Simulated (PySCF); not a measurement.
Gas-phase reaction: Si₃O₃ + 3 Br₂ → 3 SiBr₂ + O₃

Method: PySCF energies plus ideal-gas RRHO corrections (1 bar). † marks an energy on the PBE0/def2-TZVP geometry and frequencies; other levels use their own. MP2 freezes the core. All species are closed-shell singlets. Br: all electrons, no relativistic terms. Si₃O₃: computed as isolated molecules; such fragments, hydroxides, amides, oligomers or adducts are transient or little studied in the gas. MP2 isn't extrapolated to the basis-set limit. Strong static correlation: O₃.

MP2/def2-SVP† gives ΔH°(298 K) = 533 kJ.

**Question.** What do ωB97X-V/def2-TZVP†, PBE0/def2-TZVP, PBE/def2-TZVP† give?

**Answer.** ωB97X-V/def2-TZVP†: 672 kJ; PBE0/def2-TZVP: 607 kJ; PBE/def2-TZVP†: 525 kJ. For scale, ΔH°(298 K) is 533 kJ at this level, 682 kJ at ωB97M-V/def2-TZVP†, and runs from 462 to 895 kJ over the 20 levels computed.
